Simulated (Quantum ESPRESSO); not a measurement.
Output of a Quantum ESPRESSO run (abridged):

```
     G-vector sticks info
     --------------------
     sticks:   dense  smooth     PW     G-vecs:    dense   smooth      PW
     Sum         631     315    103                10149     3559     683

     bravais-lattice index     =            3
     lattice parameter (alat)  =       5.9417  a.u.
     unit-cell volume          =     104.8811 (a.u.)^3
     number of atoms/cell      =            1
     number of atomic types    =            1
     number of electrons       =        14.00
     number of Kohn-Sham states=           11
     kinetic-energy cutoff     =      40.0000  Ry
     charge density cutoff     =     320.0000  Ry
     scf convergence threshold =      1.0E-10
     mixing beta               =       0.5000
     number of iterations used =            8  plain     mixing
     Exchange-correlation= SLA  PW   PBE  PBE
                           (   1   4   3   4   0   0   0)

     crystal axes: (cart. coord. in units of alat)
               a(1) = (   0.500000   0.500000   0.500000 )
               a(2) = (  -0.500000   0.500000   0.500000 )
               a(3) = (  -0.500000  -0.500000   0.500000 )

     reciprocal axes: (cart. coord. in units 2 pi/alat)
               b(1) = (  1.000000  0.000000  1.000000 )
               b(2) = ( -1.000000  1.000000  0.000000 )
               b(3) = (  0.000000 -1.000000  1.000000 )

     ./W_pbe_v1.2.uspp.F.UPF
     Pseudo is Ultrasoft + core correction, Zval = 14.0
     Using radial grid of  923 points,  8 beta functions with:
     Q(r) pseudized with  6 coefficients,  rinner =    1.350   1.350   1.350
                                                       1.350   1.350   1.350
                                                       1.350

     atomic species   valence    mass     pseudopotential
     W                14.00   183.84000     W ( 1.00)

     48 Sym. Ops., with inversion, found

   Cartesian axes

     site n.     atom                  positions (alat units)
         1        W      tau(   1) = (   0.0000000   0.0000000   0.0000000  )

     number of k points=   120  Fermi-Dirac smearing, width (Ry)=  0.0073

     Number of k-points >= 100: set verbosity='high' to print them.

     Dense  grid:    10149 G-vectors     FFT dimensions: (  30,  30,  30)

     Smooth grid:     3559 G-vectors     FFT dimensions: (  24,  24,  24)

     Initial potential from superposition of free atoms

     starting charge      13.8997, renormalised to      14.0000

     negative rho (up, down):  6.557E-02 0.000E+00

     Self-consistent Calculation

     iteration #  1     ecut=    40.00 Ry     beta= 0.50
     Davidson diagonalization with overlap
     ethr =  1.00E-02,  avg # of iterations =  2.9

     Threshold (ethr) on eigenvalues was too large:
     Diagonalizing with lowered threshold

     Davidson diagonalization with overlap
     ethr =  3.63E-04,  avg # of iterations =  1.3

     negative rho (up, down):  6.643E-02 0.000E+00

     total energy              =    -159.13066199 Ry
     estimated scf accuracy    <       0.05351301 Ry

     iteration #  2     ecut=    40.00 Ry     beta= 0.50
     Davidson diagonalization with overlap
     ethr =  3.82E-04,  avg # of iterations =  2.0

     negative rho (up, down):  6.775E-02 0.000E+00

     total energy              =    -159.13558169 Ry
     estimated scf accuracy    <       0.00336871 Ry

     iteration #  3     ecut=    40.00 Ry     beta= 0.50
     Davidson diagonalization with overlap
     ethr =  2.41E-05,  avg # of iterations =  2.5

     negative rho (up, down):  6.859E-02 0.000E+00

     total energy              =    -159.13598709 Ry
     estimated scf accuracy    <       0.00025533 Ry

   [... 4 blocks of this kind left out ...]

     iteration #  8     ecut=    40.00 Ry     beta= 0.50
     Davidson diagonalization with overlap
     ethr =  7.98E-13,  avg # of iterations =  4.0

     negative rho (up, down):  6.840E-02 0.000E+00

     total energy              =    -159.13600166 Ry
     estimated scf accuracy    <          3.3E-10 Ry

     iteration #  9     ecut=    40.00 Ry     beta= 0.50
     Davidson diagonalization with overlap
     ethr =  7.98E-13,  avg # of iterations =  2.0

     negative rho (up, down):  6.840E-02 0.000E+00

     End of self-consistent calculation

     Number of k-points >= 100: set verbosity='high' to print the bands.

     the Fermi energy is    23.1671 ev

!    total energy              =    -159.13600166 Ry
     estimated scf accuracy    <          8.0E-13 Ry
     smearing contrib. (-TS)   =      -0.00109876 Ry
     internal energy E=F+TS    =    -159.13490290 Ry

     The total energy is F=E-TS. E is the sum of the following terms:
     one-electron contribution =     -13.16189524 Ry
     hartree contribution      =      15.37136712 Ry
     xc contribution           =     -41.29581436 Ry
     ewald contribution        =    -120.04856043 Ry

     convergence has been achieved in   9 iterations

     negative rho (up, down):  6.840E-02 0.000E+00

     Forces acting on atoms (cartesian axes, Ry/au):

     atom    1 type  1   force =     0.00000000    0.00000000    0.00000000

     Total force =     0.000000     Total SCF correction =     0.000000

     negative rho (up, down):  6.840E-02 0.000E+00
          total   stress  (Ry/bohr**3)                   (kbar)     P=       90.15
   0.00061280  -0.00000000   0.00000000           90.15       -0.00        0.00
  -0.00000000   0.00061280  -0.00000000           -0.00       90.15       -0.00
   0.00000000  -0.00000000   0.00061280            0.00       -0.00       90.15

   JOB DONE.
```

What input produced this log?

Other spellings and defaults could give the same log, and not every line can be read from it. The input that was run (DFT, PBE, plane waves, SSSP 1.1.2 efficiency (PBE) pseudopotentials):

```fortran
&CONTROL
 calculation = 'scf'
 prefix = 'W'
 outdir = './work'
 pseudo_dir = './'
 tprnfor = .true.
 tstress = .true.
/
&SYSTEM
 ibrav = 3
 A = 3.14420000
 nat = 1
 ntyp = 1
 ecutwfc = 40
 ecutrho = 320
 occupations = 'smearing'
 smearing = 'fd'
 degauss = 0.0073499
/
&ELECTRONS
 conv_thr = 1.0d-10
 mixing_beta = 0.5
/
ATOMIC_SPECIES
W    183.8400  W_pbe_v1.2.uspp.F.UPF
ATOMIC_POSITIONS {crystal}
W     0.00000000    0.00000000    0.00000000
K_POINTS {automatic}
15 15 15  0 0 0
```

The starting cell has typed, rounded lattice constants, without a prior relaxation at this level. Its lattice was rescaled by up to half a per cent. Spin polarisation is off. With a pressure of about 9 GPa the cell is away from its equilibrium volume at this level.
